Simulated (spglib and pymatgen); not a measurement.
Simulated powder pattern, Cu Kα1, λ = 1.54056 Å (kinematic, ideal powder, no thermal factors, no anomalous dispersion; the 14 strongest lines at most, above 1 %, up to 2θ = 90°):

```tsv
2θ (°)	I/Imax (%)
20.94	39
29.75	44
30.72	43
31.34	64
32.32	100
32.94	77
34.46	82
34.59	48
35.18	89
38.63	55
38.79	45
39.34	48
40.64	43
49.20	49
```

Task: To which candidate does the pattern belong?
(A) HfOs, Pm-3m (No. 221), a = b = c = 3.2435 Å, α = β = γ = 90.00°
(B) ZrOs, Pm-3m (No. 221), a = b = c = 3.2765 Å, α = β = γ = 90.00°
(C) Dy3Os, Pnma (No. 62), a = 7.3620 Å, b = 9.0226 Å, c = 6.3312 Å, α = β = γ = 90.00°
(D) Sb2Os, Pnnm (No. 58), a = 5.9654 Å, b = 6.7235 Å, c = 3.2431 Å, α = β = γ = 90.00°

Result: C, Dy3Os, Pnma (No. 62), a = 7.3620 Å, b = 9.0226 Å, c = 6.3312 Å, α = β = γ = 90.00°

Other candidates: HfOs, DFT-relaxed, Materials Project mp-11452; Sb2Os, DFT-relaxed, Materials Project mp-2695; ZrOs, DFT-relaxed, Materials Project mp-11541.

The structure is the DFT-relaxed one (GGA, GGA+U or r2SCAN) of Materials Project entry mp-1189887. By spglib and pymatgen, symprec 0.01 Å.
